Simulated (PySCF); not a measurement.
Gas-phase reaction: C6H6 + 6 H = 3 C2H4

Energies from PySCF (xtb for GFN2), thermal terms from the rigid-rotor harmonic-oscillator model, ideal gas at 1 bar. Table values come from the NASA 1993 polynomials. † marks an energy on the PBE0/def2-TZVP geometry and frequencies; other levels use their own. MP2 and CCSD(T) freeze the core. Open shells (unrestricted): H (multiplicity 2); the rest are closed-shell singlets. GFN2 has no spin-polarisation term. MP2 isn't extrapolated to the basis-set limit. CCSD(T) isn't extrapolated to the basis-set limit.

```json
[
 {"level": "table", "ΔH°(298 K), kJ": "-1233.4"},
 {"level": "BLYP/def2-TZVP†", "ΔH°(298 K), kJ": "[?]"},
 {"level": "CCSD(T)/def2-SVP†", "ΔH°(298 K), kJ": "[?]"},
 {"level": "GFN2-xTB", "ΔH°(298 K), kJ": "-1388.3"},
 {"level": "M06-2X/def2-TZVP†", "ΔH°(298 K), kJ": "-1200.9"},
 {"level": "MP2/def2-SVP†", "ΔH°(298 K), kJ": "-1050.2"},
 {"level": "MP2/def2-TZVPP†", "ΔH°(298 K), kJ": "-1113.4"},
 {"level": "PBE/def2-TZVP†", "ΔH°(298 K), kJ": "[?]"},
 {"level": "r2SCAN/def2-TZVP†", "ΔH°(298 K), kJ": "[?]"},
 {"level": "LDA/def2-TZVP†", "ΔH°(298 K), kJ": "-1228.4"},
 {"level": "ωB97M-V/def2-TZVP†", "ΔH°(298 K), kJ": "-1214.4"},
 {"level": "ωB97X-V/def2-TZVP†", "ΔH°(298 K), kJ": "-1204.3"}
]
```

Task: Some entries are withheld; supply them.

Result: 
- BLYP/def2-TZVP†, ΔH°(298 K), kJ: -1238.6
- CCSD(T)/def2-SVP†, ΔH°(298 K), kJ: -1162.5
- PBE/def2-TZVP†, ΔH°(298 K), kJ: -1153.3
- r2SCAN/def2-TZVP†, ΔH°(298 K), kJ: -1178.4
